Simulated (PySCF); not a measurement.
Gas-phase reaction: GeH₂ + 3 I₂ = GeI₄ + 2 HI

Energies from PySCF, thermal terms from the rigid-rotor harmonic-oscillator model, ideal gas at 1 bar. † marks an energy on the PBE0/def2-TZVP geometry and frequencies. CCSD(T) freezes the core. All species are closed-shell singlets. B3LYP is the form with VWN-RPA correlation. I: scalar-relativistic def2 core potential, no spin-orbit coupling. Ge: all electrons, no relativistic terms. GeH₂: computed as isolated molecules; such fragments, hydroxides, amides, oligomers or adducts are transient or little studied in the gas. CCSD(T) isn't extrapolated to the basis-set limit. The harmonic model lacks anharmonicity and excited electronic states, which grow with temperature; levels with a mode under 35 cm⁻¹ are left out. Soft modes under 120 cm⁻¹ make the harmonic entropy rough for GeI₄.

ΔH° and ΔS° at 298 K: B3LYP/def2-TZVP† -422 kJ, -157 J/K; BLYP/def2-TZVP† -394 kJ, -157 J/K; CCSD(T)/def2-SVP† -500 kJ, -157 J/K.

Question: With the heat capacities included, give log10 K (1 bar) at 500, 600, 1200, 2000, 2500 K from B3LYP/def2-TZVP†, BLYP/def2-TZVP†, CCSD(T)/def2-SVP†.

Answer: 
```json
[
 {"T (K)": "500", "B3LYP/def2-TZVP†": "36.0", "BLYP/def2-TZVP†": "33.1", "CCSD(T)/def2-SVP†": "44.2"},
 {"T (K)": "600", "B3LYP/def2-TZVP†": "28.7", "BLYP/def2-TZVP†": "26.3", "CCSD(T)/def2-SVP†": "35.5"},
 {"T (K)": "1200", "B3LYP/def2-TZVP†": "10.7", "BLYP/def2-TZVP†": "9.5", "CCSD(T)/def2-SVP†": "14.1"},
 {"T (K)": "2000", "B3LYP/def2-TZVP†": "3.6", "BLYP/def2-TZVP†": "2.9", "CCSD(T)/def2-SVP†": "5.6"},
 {"T (K)": "2500", "B3LYP/def2-TZVP†": "1.5", "BLYP/def2-TZVP†": "0.9", "CCSD(T)/def2-SVP†": "3.1"}
]
```
